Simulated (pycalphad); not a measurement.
**Effect of Zn content in Sn-Zn**

Computed with pycalphad from the COST 507 light-alloy database (1999), at 1 atm. The database dates from 1999; later assessments differ in places, in temperatures and in the compounds included. Amounts are mole fractions of atoms.

```tsv
alloy	liquidus (°C)	first solid	solidus (°C)	phases at 177 °C
Sn-10.35Zn (at.%)	205	bct (Sn)	199	bct (Sn) 0.90, hcp (Zn) 0.10
Sn-20.7Zn (at.%)	237	hcp (Zn)	199	bct (Sn) 0.80, hcp (Zn) 0.20
Sn-31.05Zn (at.%)	279	hcp (Zn)	199	bct (Sn) 0.69, hcp (Zn) 0.31
Sn-41.4Zn (at.%)	?	hcp (Zn)	199	?
Sn-82.8Zn (at.%)	375	hcp (Zn)	199	hcp (Zn) 0.83, bct (Sn) 0.17
```

Task: Complete the blanks.

Result: 
- Sn-41.4Zn (at.%), liquidus (°C): 313
- Sn-41.4Zn (at.%), phases at 177 °C: bct (Sn) 0.59, hcp (Zn) 0.41
